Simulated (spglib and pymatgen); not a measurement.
```yaml
crystal:
  lattice:
    - [4.34546, -4.88959, 0.00000]
    - [4.34546, 4.88959, 0.00000]
    - [-0.88806, 0.00000, 7.00683]
  atoms:
    - { symbol: Cs, position: [0.89651, 0.10349, 0.00000] }
    - { symbol: Cr, position: [0.48720, 0.51280, 0.50000] }
    - { symbol: P, position: [0.94013, 0.65873, 0.42677] }
    - { symbol: P, position: [0.34127, 0.05987, 0.57323] }
    - { symbol: S, position: [0.67815, 0.64197, 0.24448] }
    - { symbol: S, position: [0.35803, 0.32185, 0.75552] }
    - { symbol: S, position: [0.83501, 0.52467, 0.65624] }
    - { symbol: S, position: [0.47533, 0.16499, 0.34376] }
    - { symbol: S, position: [0.17388, 0.54740, 0.29487] }
    - { symbol: S, position: [0.45260, 0.82612, 0.70513] }
    - { symbol: S, position: [0.01153, 0.98847, 0.50000] }
```

**Question.** Compute the reciprocal basis b1, b2, b3 (a_i·b_j = 2π δ_ij).

**Answer.** rows in 1/Å:
```
 0.7230  -0.6425   0.0916
 0.7230   0.6425   0.0916
 0.0000   0.0000   0.8967
```

Zone volume 0.8331 Å⁻³.

**Question.** Reduce the Γ-centred 4×4×3 Monkhorst–Pack mesh by symmetry and time reversal: how many points are left?

**Answer.** 17 of 48.

Structure: Materials Project mp-1103473, relaxed with DFT. Worked out with spglib and pymatgen to 0.01 Å.
